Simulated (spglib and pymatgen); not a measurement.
SmAsRuO: one structure

```cif
data_As2O2Ru2Sm2
_chemical_formula_sum 'Sm2 As2 Ru2 O2'
_space_group_name_H-M_alt 'P 1'
_space_group_IT_number 1
_cell_length_a 4.11848
_cell_length_b 4.11848
_cell_length_c 8.15481
_cell_angle_alpha 90.000
_cell_angle_beta 90.000
_cell_angle_gamma 90.000
loop_
_space_group_symop_operation_xyz
  'x, y, z'
loop_
_atom_site_label
_atom_site_type_symbol
_atom_site_fract_x
_atom_site_fract_y
_atom_site_fract_z
_atom_site_occupancy
Sm1 Sm 0.00000 0.50000 0.63454 1
Sm2 Sm 0.50000 0.00000 0.36546 1
As1 As 0.00000 0.50000 0.16066 1
As2 As 0.50000 0.00000 0.83934 1
Ru1 Ru 0.00000 0.00000 0.00000 1
Ru2 Ru 0.50000 0.50000 0.00000 1
O1 O 0.00000 0.00000 0.50000 1
O2 O 0.50000 0.50000 0.50000 1
```

### Question
What is the symmetry of this crystal? Give space group, standard cell and sites.

### Answer
Tetragonal, point group 4/mmm, Pearson symbol tP8; the primitive cell holds 8 atoms. Sites, in one of the equivalent choices of origin:

Space group P4/nmm, origin choice 1 (No. 129); a = b = 4.118 Å, c = 8.155 Å, α = β = γ = 90.00°

```json
[
 {"atom": "Sm", "site": "2c", "symmetry": "4mm", "x": "0.5000", "y": "0.0000", "z": "0.3655"},
 {"atom": "As", "site": "2c", "symmetry": "4mm", "x": "0.0000", "y": "0.5000", "z": "0.1607"},
 {"atom": "Ru", "site": "2a", "symmetry": "-4m2", "x": "0.0000", "y": "0.0000", "z": "0.0000"},
 {"atom": "O", "site": "2b", "symmetry": "-4m2", "x": "0.5000", "y": "0.5000", "z": "0.5000"}
]
```

Structure: Materials Project mp-1079308, relaxed with DFT. Worked out with spglib and pymatgen to 0.01 Å.
